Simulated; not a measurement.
Space group Fm-3m (No. 225); a = b = c = 5.7914 Å, α = β = γ = 90.00°

```tsv
atom	site	symmetry	x	y	z
Ge	4a	m-3m	0.0000	0.0000	0.0000
Y	4b	m-3m	0.5000	0.5000	0.5000
```

In the conventional cell, repeated periodically, the Ge atom at (0.0000, 0.0000, 0.0000) of the first cell is replaced by Sc; no atom relaxes.

Q: Give the symmetry of the changed crystal and its independent sites.

A: Cubic, point group m-3m (order 48, from 48), Pearson symbol cP8. Sites in one of the equivalent settings:

Space group Pm-3m (No. 221); a = 5.791 Å, b = 5.791 Å, c = 5.791 Å, α = 90.00°, β = 90.00°, γ = 90.00°

```tsv
atom	site	symmetry	x	y	z
Sc	1a	m-3m	0.0000	0.0000	0.0000
Y	3d	4/mm.m	0.0000	0.0000	0.5000
Ge	3c	4/mm.m	0.0000	0.5000	0.5000
Y	1b	m-3m	0.5000	0.5000	0.5000
```

The structure was relaxed: PBEsol, not spin-polarised, no dispersion term. These elements were put into this structure type; it need not be a real phase. Analysis: spglib and pymatgen, 0.01 Å.
